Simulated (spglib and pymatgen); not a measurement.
SrIn3Hg: one structure

The cell below is in an arbitrary setting: basis, origin, orientation and order of atoms are not standard.

```yaml
crystal:
  lattice:
    - [6.35162, 1.90636, -2.64024]
    - [6.40045, -1.64525, -11.74169]
    - [-3.15152, 3.16143, 5.56968]
  atoms:
    - { symbol: Hg, position: [0.13208, 0.27837, 0.85774] }
    - { symbol: In, position: [0.49303, 0.77837, 0.49679] }
    - { symbol: In, position: [0.99303, 0.77837, 0.99679] }
    - { symbol: In, position: [0.35069, 0.27837, 0.63913] }
    - { symbol: Sr, position: [0.73401, 0.27837, 0.25581] }
```

Question: Reduce this cell to its standard setting and name the space group.

Answer: Tetragonal, point group 4mm, Pearson symbol tI10; the primitive cell holds 5 atoms. Sites, in one of the equivalent choices of origin:

Space group I4mm (No. 107); a = 4.717 Å, b = 4.717 Å, c = 12.621 Å, α = 90.00°, β = 90.00°, γ = 90.00°

```csv
atom,site,symmetry,x,y,z
Sr,2a,4mm,0.0000,0.0000,0.0066
In,4b,2mm.,0.0000,0.5000,0.2475
In,2a,4mm,0.0000,0.0000,0.3899
Hg,2a,4mm,0.0000,0.0000,0.6085
```

The structure is the DFT-relaxed one (GGA, GGA+U or r2SCAN) of Materials Project entry mp-1218256. Worked out with spglib and pymatgen to 0.01 Å.
